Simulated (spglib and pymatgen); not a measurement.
**SnHg2(SBr)2: a form to analyse**

Space group P2₁/c (No. 14); a = 9.6080 Å, b = 8.2409 Å, c = 12.9034 Å, α = 90.00°, β = 123.58°, γ = 90.00°

```
atom  site  symmetry       x       y       z
----  ----  --------  ------  ------  ------
Sn      4e         1  0.8572  0.0848  0.0748
Hg      4e         1  0.2453  0.4472  0.1162
Hg      4e         1  0.4133  0.1834  0.3761
S       4e         1  0.1527  0.3173  0.2344
S       4e         1  0.6952  0.4134  0.0183
Br      4e         1  0.4323  0.1011  0.1133
Br      4e         1  0.0974  0.8260  0.1173
```

Problem. List the spots of the zero-order Laue zone for the beam along [210].

Solution. one of each Friedel pair, out to 0.56 1/Å (kinematic intensities, thin crystal, no double diffraction; above 0.5 % of the strongest):

| hkl | g (1/Å) | d (Å) | I (%) |
|---|---|---|---|
| 002 | 0.186 | 5.375 | 16 |
| 1 -2 -2 | 0.289 | 3.463 | 13 |
| 1 -2 1 | 0.310 | 3.227 | 69 |
| 1 -2 -3 | 0.337 | 2.964 | 39 |
| 1 -2 2 | 0.367 | 2.723 | 3.1 |
| 004 | 0.372 | 2.688 | 100 |
| 1 -2 -4 | 0.402 | 2.488 | 4.0 |
| 1 -2 3 | 0.437 | 2.288 | 1.5 |
| 1 -2 -5 | 0.476 | 2.101 | 1.0 |
| 1 -2 4 | 0.514 | 1.945 | 0.9 |
| 2 -4 -1 | 0.530 | 1.887 | 23 |
| 2 -4 -2 | 0.530 | 1.886 | 2.2 |
| 2 -4 0 | 0.546 | 1.832 | 1.3 |
| 2 -4 -3 | 0.547 | 1.829 | 4.7 |
| 1 -2 -6 | 0.556 | 1.799 | 14 |
| 006 | 0.558 | 1.792 | 19 |

Structure: Materials Project mp-643460, relaxed with DFT. By spglib and pymatgen, symprec 0.01 Å.
